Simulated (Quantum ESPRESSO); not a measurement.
**KRb₂BiF₆ (Fm-3m) under strain**

```
CELL_PARAMETERS angstrom
      0.00000     4.81468     4.81468
      4.81468     0.00000     4.81468
      4.81468     4.81468     0.00000
ATOMIC_POSITIONS crystal
  K  0.50000 0.50000 0.50000
  Rb 0.75000 0.75000 0.75000
  Rb 0.25000 0.25000 0.25000
  Bi 0.00000 0.00000 0.00000
  F  0.23536 0.76464 0.76464
  F  0.76464 0.23536 0.23536
  F  0.76464 0.23536 0.76464
  F  0.23536 0.76464 0.23536
  F  0.76464 0.76464 0.23536
  F  0.23536 0.23536 0.76464
```
The cell was made here from a computed Materials Project entry: atoms relaxed in the unchanged cell (PBE without dispersion, pw.x of a modified build of Quantum ESPRESSO, symmetry kept). The parent is KRb2BiF6 in Fm-3m; whether this form has been observed was not checked. Stability against distortions was not tested.

The last row's change in full: strained by +2 % along the cube axis and by -1 % across it, atoms relaxed (PBE, pw.x of Quantum ESPRESSO); the other rows go along the same path.

Method: field gradients by the PAW reconstruction of the field gradient on a scalar-relativistic PBE ground state (Quantum ESPRESSO, JTH datasets), 22.5 Ha, k-mesh 4×4×4 through Γ. Values are those of the named site's first atom. Cores are frozen. Against all-electron runs on small test molecules, this scheme's |Vzz| missed by +10 % on K, −6 to +4 % (−29 % in KF) on F. Rb, Bi had no test against all-electron runs. Spin–orbit coupling is left out, a limit on Bi.

Unchanged cell: Vzz K (a.u.) = 0.000, Vzz Bi (a.u.) = 0.000, Vzz F1 (a.u.) = 0.378, Vzz F2 (a.u.) = 0.378.

### Question
How do these values move along the path (axial strain (%): -2, +2)?

### Answer
```csv
axial strain (%),Vzz K (a.u.),Vzz Bi (a.u.),Vzz F1 (a.u.),Vzz F2 (a.u.)
-2,-0.141,-0.375,0.389,0.351
0,0.000,0.000,0.378,0.378
+2,0.132,0.351,0.365,0.399
```

As single numbers, gradients under 0.02 a.u. lie near what cutoff and mesh leave (some 0.003 a.u. in our sweeps); these rows share cutoff and mesh counts, so their differences are steadier.
